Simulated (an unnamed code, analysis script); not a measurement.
# Calculated records

Some values are withheld and marked by numbers in brackets.

```xyz
2
Lattice="2.830 0.000 0.000 0.000 2.830 0.000 0.000 0.000 3.660" Properties=species:S:1:pos:R:3 pbc="T T T" subject="Fixed-spin-moment curve of MnPt" method="PBE, PAW set soft_1; collinear runs at fixed total moment and in a field on the spins (and 4 further levels or steps)" program="unnamed code and analysis script 1" settings_of_one_run="cutoff 420 eV, 14×14×11 k-mesh, Fermi-Dirac occupations, smearing width 0.05 eV" notes="In doubt: the program’s search for lower states was switched off, so a lower magnetic state than those reached may exist." state_of_the_free_run="ferromagnetic" net_moment_of_the_free_run="4.17 μB" energy_of_the_free_run_from_the_state_without_spin="-916 meV a cell" lowest_of_the_fixed_moments_tried="[1]" dm_db_between_0_and_300_t="0.0861 μB a cell per 1000 T"
Mn    0.000    0.000    0.000
Pt    1.415    1.415    1.830
```

**Question.** What are the withheld values?

[1] lowest of the fixed moments tried (MnPt): M = 3.889 μB, -893 meV. Among the fixed moments, E(M) falls 893 meV below the state without spin and is lowest near 3.889 μB on this grid.

Measured cost of this study's runs, whether or not they are used above (unnamed code, MnPt, 2 atoms, cutoff 420 eV), on shared hosts:

| run | level | k-mesh | hardware | runs | wall time |
| --- | --- | --- | --- | --- | --- |
| SCF | PBE, spin-polarised | 12×12×9 | 2 threads of Arm Neoverse V1 | 1 | 9.7 s |
| SCF, from a saved state | PBE, spin-polarised | 14×14×11 | 2 threads of Arm Neoverse V1 | 1 | 7.3 s |
| SCF | PBE | 14×14×11 | 1 thread of Arm Neoverse V1 | 2 | 8.1 to 9.8 s each |
| SCF | PBE, spin-polarised | 14×14×11 | 1 thread of Arm Neoverse V1 | 13 | 16 to 23 s each |

Each time is that of one step. Some steps read the files of earlier runs, which need not all be listed here.

[Logs and program files are shortened in this print: banners, set-up blocks, solver, clock and traceback lines can be left out without a mark of their own.]

[Logs are printed without paths, hosts, clocks, repeated set-up lines and the standing remarks that a program may print on its own settings, such as how far it seeks lower states.]

[Hosts, paths, dates, database ids (printed as entryN), source tags and the programs' standing remarks are cut or masked in the printed files.]
